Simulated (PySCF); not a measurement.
Gas-phase reaction: 2 GeHF3 + 2 CH3GeH3 + CH2F2 ⇌ 4 GeH2F2 + C3H8

Method: PySCF energies plus ideal-gas RRHO corrections (1 bar). † marks an energy on the PBE0/def2-TZVP geometry and frequencies; other levels use their own. MP2 freezes the core. All species are closed-shell singlets. Ge: all electrons, no relativistic terms. GeHF3, GeH2F2: computed as isolated molecules; such fragments, hydroxides, amides, oligomers or adducts are transient or little studied in the gas. MP2 isn't extrapolated to the basis-set limit.

M06-2X/def2-TZVP† gives ΔH°(298 K) = -208 kJ.

Question: What do MP2/def2-TZVPP†, PBE0/def2-TZVP, MP2/def2-SVP† give?

Answer: MP2/def2-TZVPP†: -188 kJ; PBE0/def2-TZVP: -174 kJ; MP2/def2-SVP†: -196 kJ. For scale, ΔH°(298 K) is -208 kJ at this level, -183 kJ at ωB97M-V/def2-TZVP†, and runs from -361 to -159 kJ over the 20 levels computed.
